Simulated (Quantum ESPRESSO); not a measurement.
# Complex bands of TlMgBr3 (cubic perovskite type) under compression and tension, part 3 of 4

Wanted: energy, gap and decay constants of TlMgBr3 (cubic perovskite type) over a range of lattice constants.

Quantum ESPRESSO 7.5; plane-wave DFT, PBE, GBRV ultrasoft pseudopotentials.

So far: The structure; Ground state, a = 5.064 Å; Complex bands with pwcond.x, a = 5.064 Å; SCF with pw.x, a = 5.226 Å.

The structure was built from a prototype and need not be the compound's stable phase.

### 5. Complex bands with pwcond.x, a = 5.226 Å

Level of this step: complex band structure by pwcond; plane-wave DFT, PBE, GBRV ultrasoft pseudopotentials (Quantum ESPRESSO).

a1.cbs.in

```
&inputcond
  outdir = './out'
  prefixl = 'a1.scf'
  band_file = 'a1.cbs'
  ikind = 0
  ewind = 4.0
  epsproj = 1e-05
  nz1 = 7
  energy0 = 5.98
  denergy = -0.23
/
3
  0.00000000 0.00000000 1.00000000
  0.50000000 0.00000000 1.00000000
  0.50000000 0.50000000 1.00000000
31
```

The run is started by

```
OMP_NUM_THREADS=1 mpirun -n 4 pwcond.x -in a1.cbs.in > a1.cbs.out
```

The program printed:

```text
[banner, memory and clock lines left out]
Program PWCOND v.7.5 starts
[citation notice left out]

[...]
./out/a1.scf.save/

[...]
negative rho (up, down):  5.183E-02 0.000E+00
     Reading collected, re-writing distributed wavefunctions

===== INPUT FILE containing the left lead =====

     GEOMETRY:

     lattice parameter (alat)  =       9.8757  a.u.
     the volume                =     963.1741 (a.u.)^3
     the cross section         =      97.5296 (a.u.)^2
     l of the unit cell        =       1.0000 (alat)
[...]
Right moving states:
   k1(2pi/a)   k2(2pi/a)   E-Ef (eV)
   0.1847176  -0.0000000  -0.6900000
   0.1847176  -0.0000000  -0.6900000
 Left moving states:
   k1(2pi/a)   k2(2pi/a)   E-Ef (eV)
  -0.1847186  -0.0000000  -0.6900000
  -0.1847186  -0.0000000  -0.6900000

---  E-Ef =   -0.9200000  k =    0.5000000   0.5000000
---  ie =         31  ik =          3
 Nchannels of the left tip =            2
 Right moving states:
   k1(2pi/a)   k2(2pi/a)   E-Ef (eV)
   0.1256902  -0.0000000  -0.9200000
   0.1256902  -0.0000000  -0.9200000
 Left moving states:
   k1(2pi/a)   k2(2pi/a)   E-Ef (eV)
  -0.1256902  -0.0000000  -0.9200000
  -0.1256902  -0.0000000  -0.9200000

[...]
```

Elapsed: 6.2 min, on 4 MPI ranks of Arm Neoverse V1, shared host; peak memory 0.44 GiB.

This step gave:

| Quantity | Value |
| --- | --- |
| peak of the smallest κ at the zone centre | 0.295 Å⁻¹ |
| energy of the peak at the zone centre | 0.69 eV |
| peak of the smallest κ at (1/2, 0) | 0.352 Å⁻¹ |
| peak of the smallest κ at (1/2, 1/2) | 0.336 Å⁻¹ |

K across = (0, 0) in the cell's reciprocal vectors; values within 0.0025 1/Å of each other count once, columns are sorted by size at each energy, a dash where no further value was kept. Im kz of the slowest decaying states against energy, zero at the highest filled level of the SCF mesh:

```tsv
energy (eV)	decay 1 (Å⁻¹)	decay 2 (Å⁻¹)	decay 3 (Å⁻¹)
-0.92	0.147	0.363	1.17
-0.69	0.315	1.14	1.63
-0.23	0.237	0.24	0.305
0.00	0.265	0.273	0.354
0.46	0.291	0.307	0.419
0.69	0.295	0.314	0.442
1.15	0.29	0.316	0.475
1.38	0.282	0.311	0.487
1.61	0.27	0.303	0.497
2.07	0.233	0.276	0.509
2.30	0.206	0.257	0.513
2.76	0.117	0.2	0.516
2.99	0.158	0.515	0.552
3.45	0.503	0.511	0.54
3.68	0.471	0.507	0.529
3.91	0.435	0.502	0.516
4.37	0.337	0.486	0.49
4.60	0.264	0.469	0.484
5.06	0.431	0.47	0.563
5.29	0.029	0.409	0.463
5.75	0.122	0.358	0.455
5.98	0.065	0.112	0.14
```

### 6. SCF with pw.x, a = 5.387 Å

a2.scf.in

```
&control
  prefix = 'a2.scf'
  outdir = './out'
  pseudo_dir = './pseudo'
  calculation = 'scf'
  tprnfor = .true.
/
&system
  ibrav = 0
  nat = 5
  ntyp = 3
  ecutwfc = 40
  ecutrho = 200
  occupations = 'fixed'
  nbnd = 26
/
&electrons
  conv_thr = 1e-09
  mixing_beta = 0.6
  electron_maxstep = 120
/
ATOMIC_SPECIES
  Tl  204.3800  tl_pbe_v1.2.uspp.F.UPF
  Br  79.9040  br_pbe_v1.4.uspp.F.UPF
  Mg  24.3050  mg_pbe_v1.4.uspp.F.UPF
CELL_PARAMETERS angstrom
  5.38700000000000 0.00000000000000 0.00000000000000
  0.00000000000000 5.38700000000000 0.00000000000000
  0.00000000000000 0.00000000000000 5.38700000000000
ATOMIC_POSITIONS crystal
  Tl  0.000000000000 0.000000000000 0.000000000000
  Br  0.500000000000 0.500000000000 0.000000000000
  Mg  0.500000000000 0.500000000000 0.500000000000
  Br  0.500000000000 0.000000000000 0.500000000000
  Br  0.000000000000 0.500000000000 0.500000000000
K_POINTS automatic
  6 6 6 0 0 0
```

The run is started by

```
OMP_NUM_THREADS=1 mpirun -n 4 pw.x -nk 4 -in a2.scf.in > a2.scf.out
```

The program printed:

```text
[banner, memory and clock lines left out]
Program PWSCF v.7.5 starts
[...]
Message from routine setup:
[...]
number of electrons       =        44.00
     number of Kohn-Sham states=           26
     kinetic-energy cutoff     =      40.0000  Ry
     charge density cutoff     =     200.0000  Ry
[...]
number of k points=    20
[...]
Dense  grid:    50541 G-vectors     FFT dimensions: (  45,  45,  45)
[...]
negative rho (up, down):  5.332E-02 0.000E+00
     Starting wfcs are   26 randomized atomic wfcs
[...]
negative rho (up, down):  5.260E-02 0.000E+00
[...]
estimated scf accuracy    <       0.18185620 Ry
[...]
negative rho (up, down):  5.248E-02 0.000E+00
[...]
estimated scf accuracy    <       0.01563910 Ry
[...]
negative rho (up, down):  5.246E-02 0.000E+00
[...]
estimated scf accuracy    <       0.00146915 Ry
[...]
negative rho (up, down):  5.232E-02 0.000E+00
[...]
estimated scf accuracy    <       0.00006664 Ry
[...]
negative rho (up, down):  5.225E-02 0.000E+00
[...]
estimated scf accuracy    <       0.00000753 Ry
[...]
negative rho (up, down):  5.224E-02 0.000E+00
[...]
estimated scf accuracy    <       0.00000150 Ry
[...]
negative rho (up, down):  5.224E-02 0.000E+00
[...]
estimated scf accuracy    <       0.00000018 Ry
[...]
negative rho (up, down):  5.223E-02 0.000E+00
[...]
estimated scf accuracy    <       0.00000003 Ry
[...]
negative rho (up, down):  5.223E-02 0.000E+00
[...]
estimated scf accuracy    <       0.00000001 Ry
[...]
negative rho (up, down):  5.223E-02 0.000E+00
[...]
estimated scf accuracy    <          1.2E-09 Ry
[...]
negative rho (up, down):  5.223E-02 0.000E+00
[...]
highest occupied, lowest unoccupied level (ev):     2.9997    5.6190
!    total energy              =    -411.26629668 Ry
     estimated scf accuracy    <          4.2E-10 Ry
[...]
one-electron contribution =    -162.29852795 Ry
     hartree contribution      =      96.89517999 Ry
     xc contribution           =    -157.41134677 Ry
     ewald contribution        =    -188.45160194 Ry
     convergence has been achieved in  11 iterations
     negative rho (up, down):  5.223E-02 0.000E+00
[...]
Total force =     0.000000     Total SCF correction =     0.000000
[...]
```

It took 19 s on 4 MPI ranks; peak memory 0.41 GiB.

Numbers from this step:

| Quantity | Value |
| --- | --- |
| free energy | -5595.5630 eV |
| valence top, on the run's zero | 3.000 eV |
| conduction bottom, on the run's zero | 5.619 eV |
| gap by band count | 2.619 eV |

The run needed 11 iterations to bring the estimated error under 1e-09 Ry.

### 7. Complex bands with pwcond.x, a = 5.387 Å

a2.cbs.in, as its differences from the input of step 5:

```diff
@@ -2,4 +2,4 @@
   outdir = './out'
-  prefixl = 'a1.scf'
-  band_file = 'a1.cbs'
+  prefixl = 'a2.scf'
+  band_file = 'a2.cbs'
   ikind = 0
```

The run is started by

```
OMP_NUM_THREADS=1 mpirun -n 4 pwcond.x -in a2.cbs.in > a2.cbs.out
```

The program printed:

```text
[banner, memory and clock lines left out]
Program PWCOND v.7.5 starts
[citation notice left out]

[...]
./out/a2.scf.save/

[...]
negative rho (up, down):  5.223E-02 0.000E+00
     Reading collected, re-writing distributed wavefunctions

===== INPUT FILE containing the left lead =====

     GEOMETRY:

     lattice parameter (alat)  =      10.1800  a.u.
     the volume                =    1054.9637 (a.u.)^3
     the cross section         =     103.6315 (a.u.)^2
     l of the unit cell        =       1.0000 (alat)
[...]
Right moving states:
   k1(2pi/a)   k2(2pi/a)   E-Ef (eV)
   0.1519962  -0.0000000  -0.6900000
   0.1519962  -0.0000000  -0.6900000
 Left moving states:
   k1(2pi/a)   k2(2pi/a)   E-Ef (eV)
  -0.1519962  -0.0000000  -0.6900000
  -0.1519962  -0.0000000  -0.6900000

---  E-Ef =   -0.9200000  k =    0.5000000   0.5000000
---  ie =         31  ik =          3
 Nchannels of the left tip =            2
 Right moving states:
   k1(2pi/a)   k2(2pi/a)   E-Ef (eV)
   0.0834695  -0.0000000  -0.9200000
   0.0834695  -0.0000000  -0.9200000
 Left moving states:
   k1(2pi/a)   k2(2pi/a)   E-Ef (eV)
  -0.0834695  -0.0000000  -0.9200000
  -0.0834695  -0.0000000  -0.9200000

[...]
```

Wall time 6.9 min (4 MPI ranks); peak memory 0.43 GiB; 28 min of CPU time.

Read from the output:

- peak of the smallest κ at the zone centre: 0.28 Å⁻¹
- peak of the smallest κ at (1/2, 0): 0.367 Å⁻¹
- peak of the smallest κ at (1/2, 1/2): 0.361 Å⁻¹

K across = (0, 0) in the cell's reciprocal vectors; values within 0.0025 1/Å of each other count once, columns are sorted by size at each energy, a dash where no further value was kept. Table of Im kz of the slowest decaying states by energy, zero at the highest filled level of the SCF mesh:

```tsv
energy (eV)	decay 1 (Å⁻¹)	decay 2 (Å⁻¹)	decay 3 (Å⁻¹)
-0.92	0.105	0.184	0.49
-0.69	0.022	0.175	0.196
-0.46	0.151	0.203	0.228
-0.23	0.219	0.281	0.299
0.00	0.251	0.31	0.357
0.23	0.269	0.329	0.399
0.46	0.278	0.34	0.431
0.69	0.28	0.345	0.457
0.92	0.277	0.347	0.477
1.15	0.27	0.344	0.494
1.38	0.258	0.338	0.507
1.61	0.242	0.328	0.518
1.84	0.219	0.315	0.526
2.07	0.19	0.299	0.533
2.30	0.149	0.278	0.538
2.76	0.219	0.542	0.578
2.99	0.176	0.543	0.556
3.22	0.112	0.53	0.542
3.45	0.5	0.54	0.553
3.68	0.465	0.538	0.541
3.91	0.015	0.424	0.528
4.14	0.372	0.514	0.53
4.37	0.306	0.499	0.526
4.60	0.208	0.482	0.521
4.83	0.045	0.464	0.517
5.06	0.101	0.444	0.513
5.29	0.129	0.422	0.509
5.52	0.027	0.051	0.146
5.75	0.084	0.152	0.157
5.98	0.107	0.164	0.183
```

K across = (1/2, 0) in the cell's reciprocal vectors; values within 0.0025 1/Å of each other count once, columns are sorted by size at each energy, a dash where no further value was kept. Im kz of the slowest decaying states against energy, zero at the highest filled level of the SCF mesh:

```tsv
energy (eV)	decay 1 (Å⁻¹)	decay 2 (Å⁻¹)	decay 3 (Å⁻¹)
-0.92	0.029	0.342	1.11
-0.69	0.018	0.394	0.446
-0.46	0.152	0.167	0.28
-0.23	0.248	0.281	0.379
0.00	0.014	0.298	0.348
0.23	0.218	0.328	0.395
0.46	0.3	0.348	0.431
0.69	0.357	0.36	0.459
0.92	0.366	0.402	0.481
1.15	0.367	0.439	0.498
1.38	0.364	0.47	0.512
1.61	0.357	0.495	0.523
1.84	0.346	0.517	0.532
2.07	0.331	0.516	0.535
2.30	0.31	0.496	0.542
2.53	0.284	0.473	0.544
2.76	0.25	0.446	0.545
2.99	0.204	0.414	0.529
3.22	0.131	0.376	0.492
3.45	0.328	0.453	0.537
3.68	0.266	0.412	0.532
3.91	0.169	0.366	0.525
4.14	0.315	0.484	0.517
4.37	0.253	0.42	0.508
4.60	0.08	0.169	0.497
4.83	0.091	0.136	0.167
5.06	0.198	0.216	0.264
5.29	0.251	0.312	0.455
5.52	0.279	0.287	0.338
5.75	0.302	0.312	0.352
5.98	0.322	0.33	0.35
```

K across = (1/2, 1/2) in the cell's reciprocal vectors; values within 0.0025 1/Å of each other count once, columns are sorted by size at each energy, a dash where no further value was kept. Im kz of the slowest decaying states against energy, zero at the highest filled level of the SCF mesh:

```tsv
energy (eV)	decay 1 (Å⁻¹)	decay 2 (Å⁻¹)	decay 3 (Å⁻¹)
-0.92	0.134	0.195	0.704
-0.69	0.21	0.243	0.862
-0.46	0.26	0.277	0.935
-0.23	0.297	0.302	0.979
0.00	0.021	0.201	0.321
0.23	0.214	0.336	0.351
0.46	0.296	0.347	0.371
0.69	0.354	0.387	0.94
0.92	0.359	0.401	0.905
1.15	0.361	0.412	0.439
1.38	0.36	0.421	0.471
1.61	0.358	0.427	0.498
1.84	0.353	0.432	0.519
2.07	0.345	0.435	0.537
2.30	0.335	0.436	0.55
2.53	0.322	0.435	0.56
2.76	0.305	0.432	0.565
2.99	0.285	0.428	0.567
3.22	0.26	0.422	0.525
3.45	0.228	0.414	0.48
3.68	0.184	0.404	0.43
3.91	0.117	0.371	0.391
4.14	0.3	0.376	0.53
4.37	0.198	0.359	0.513
4.60	0.337	0.494	0.77
4.83	0.311	0.472	0.739
5.06	0.28	0.448	0.706
5.29	0.239	0.422	0.671
5.52	0.074	0.105	0.183
5.75	0.052	0.078	0.173
5.98	0.216	0.371	0.552
```

### 8. Self-consistent run, a = 5.549 Å

a3.scf.in, as its differences from the input of step 6:

```diff
@@ -1,3 +1,3 @@
 &control
-  prefix = 'a2.scf'
+  prefix = 'a3.scf'
   outdir = './out'
@@ -26,5 +26,5 @@
 CELL_PARAMETERS angstrom
-  5.38700000000000 0.00000000000000 0.00000000000000
-  0.00000000000000 5.38700000000000 0.00000000000000
-  0.00000000000000 0.00000000000000 5.38700000000000
+  5.54900000000000 0.00000000000000 0.00000000000000
+  0.00000000000000 5.54900000000000 0.00000000000000
+  0.00000000000000 0.00000000000000 5.54900000000000
 ATOMIC_POSITIONS crystal
```

The run is started by

```
OMP_NUM_THREADS=1 mpirun -n 4 pw.x -nk 4 -in a3.scf.in > a3.scf.out
```

The program printed:

```text
[banner, memory and clock lines left out]
Program PWSCF v.7.5 starts
[...]
Message from routine setup:
[...]
number of electrons       =        44.00
     number of Kohn-Sham states=           26
     kinetic-energy cutoff     =      40.0000  Ry
     charge density cutoff     =     200.0000  Ry
[...]
number of k points=    20
[...]
Dense  grid:    55179 G-vectors     FFT dimensions: (  48,  48,  48)
[...]
negative rho (up, down):  5.277E-02 0.000E+00
     Starting wfcs are   26 randomized atomic wfcs
[...]
negative rho (up, down):  5.214E-02 0.000E+00
[...]
estimated scf accuracy    <       0.20751087 Ry
[...]
negative rho (up, down):  5.209E-02 0.000E+00
[...]
estimated scf accuracy    <       0.01984640 Ry
[...]
negative rho (up, down):  5.209E-02 0.000E+00
[...]
estimated scf accuracy    <       0.00185486 Ry
[...]
negative rho (up, down):  5.190E-02 0.000E+00
[...]
estimated scf accuracy    <       0.00018509 Ry
[...]
negative rho (up, down):  5.177E-02 0.000E+00
[...]
estimated scf accuracy    <       0.00001925 Ry
[...]
negative rho (up, down):  5.175E-02 0.000E+00
[...]
estimated scf accuracy    <       0.00000428 Ry
[...]
negative rho (up, down):  5.175E-02 0.000E+00
[...]
estimated scf accuracy    <       0.00000022 Ry
[...]
negative rho (up, down):  5.174E-02 0.000E+00
[...]
estimated scf accuracy    <       0.00000002 Ry
[...]
negative rho (up, down):  5.174E-02 0.000E+00
[...]
estimated scf accuracy    <          2.3E-09 Ry
[...]
negative rho (up, down):  5.174E-02 0.000E+00
[...]
highest occupied, lowest unoccupied level (ev):     2.2062    4.5168
!    total energy              =    -411.25638955 Ry
     estimated scf accuracy    <          2.0E-10 Ry
[...]
one-electron contribution =    -170.85294402 Ry
     hartree contribution      =      99.84587573 Ry
     xc contribution           =    -157.29946009 Ry
     ewald contribution        =    -182.94986117 Ry
     convergence has been achieved in  10 iterations
     negative rho (up, down):  5.174E-02 0.000E+00
[...]
Total force =     0.000000     Total SCF correction =     0.000000
[...]
```

Elapsed: 19 s, on 4 MPI ranks; peak memory 0.46 GiB.

Read from the output:

| Property | Result |
| --- | --- |
| free energy | -5595.4282 eV |
| valence top, on the run's zero | 2.206 eV |
| conduction bottom, on the run's zero | 4.517 eV |
| gap by band count | 2.311 eV |

### 9. Complex band structure, a = 5.549 Å

a3.cbs.in, as its differences from the input of step 7:

```diff
@@ -2,4 +2,4 @@
   outdir = './out'
-  prefixl = 'a2.scf'
-  band_file = 'a2.cbs'
+  prefixl = 'a3.scf'
+  band_file = 'a3.cbs'
   ikind = 0
```

The run is started by

```
OMP_NUM_THREADS=1 mpirun -n 4 pwcond.x -in a3.cbs.in > a3.cbs.out
```

The program printed:

```text
[banner, memory and clock lines left out]
Program PWCOND v.7.5 starts
[citation notice left out]

[...]
./out/a3.scf.save/

[...]
negative rho (up, down):  5.174E-02 0.000E+00
     Reading collected, re-writing distributed wavefunctions

===== INPUT FILE containing the left lead =====

     GEOMETRY:

     lattice parameter (alat)  =      10.4861  a.u.
     the volume                =    1153.0304 (a.u.)^3
     the cross section         =     109.9581 (a.u.)^2
     l of the unit cell        =       1.0000 (alat)
[...]
0.4868659  -0.0000000  -0.9200000
   0.4868659  -0.0000000  -0.9200000
   0.4868659  -0.0000000  -0.9200000
   0.4868659  -0.0000000  -0.9200000
   0.4868659  -0.0000000  -0.9200000
   0.4868659  -0.0000000  -0.9200000
   0.4868659  -0.0000000  -0.9200000
   0.4868659  -0.0000000  -0.9200000
   0.4868659  -0.0000000  -0.9200000
   0.4868659  -0.0000000  -0.9200000
   0.4868659  -0.0000000  -0.9200000
   0.4868659  -0.0000000  -0.9200000
   0.4868659  -0.0000000  -0.9200000
   0.4868659  -0.0000000  -0.9200000
   0.4868659  -0.0000000  -0.9200000
   0.4868659  -0.0000000  -0.9200000
   0.4868659  -0.0000000  -0.9200000
   0.4868659  -0.0000000  -0.9200000

[...]
```

The job ended after 9.9 min (4 MPI ranks; peak memory 0.59 GiB; 39 min of CPU time).

The run finished, but its numbers are not taken as the system's. The fault: open channels inside the gap, a failure of the reduced basis.

(Continued in part 4 of 4.)

[Logs are printed without paths, hosts, clocks, repeated set-up lines and the standing remarks that a program may print on its own settings, such as how far it seeks lower states.]

[Hosts, paths, dates, database ids (printed as entryN), source tags and the programs' standing remarks are cut or masked in the printed files.]

[Maps of the electrostatic potential energy from the unnamed code leave out the sawtooth potential of an applied field or a dipole correction, so their vacuum need not be flat; planar profiles and work functions include it.]
